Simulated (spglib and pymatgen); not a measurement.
**MnCuO₂ in C2/m**

Space group C2/m (No. 12); a = 5.575 Å, b = 2.893 Å, c = 5.875 Å, α = 90.00°, β = 103.97°, γ = 90.00°

```
atom  site  symmetry       x       y       z
----  ----  --------  ------  ------  ------
Mn      2a       2/m  0.0000  0.0000  0.0000
Cu      2d       2/m  0.0000  0.5000  0.5000
O       4i         m  0.4050  0.0000  0.1800
```

Expand the sites to the full conventional cell.

8 atoms, in fractional coordinates:

```json
[
 {"atom": "Mn", "x": "0.0000", "y": "0.0000", "z": "0.0000"},
 {"atom": "Mn", "x": "0.5000", "y": "0.5000", "z": "0.0000"},
 {"atom": "Cu", "x": "0.0000", "y": "0.5000", "z": "0.5000"},
 {"atom": "Cu", "x": "0.5000", "y": "0.0000", "z": "0.5000"},
 {"atom": "O", "x": "0.0950", "y": "0.5000", "z": "0.8200"},
 {"atom": "O", "x": "0.4050", "y": "0.0000", "z": "0.1800"},
 {"atom": "O", "x": "0.5950", "y": "0.0000", "z": "0.8200"},
 {"atom": "O", "x": "0.9050", "y": "0.5000", "z": "0.1800"}
]
```

The structure is the DFT-relaxed one (GGA, GGA+U or r2SCAN) of Materials Project entry mp-510589. (spglib and pymatgen; tolerance 0.01 Å.)
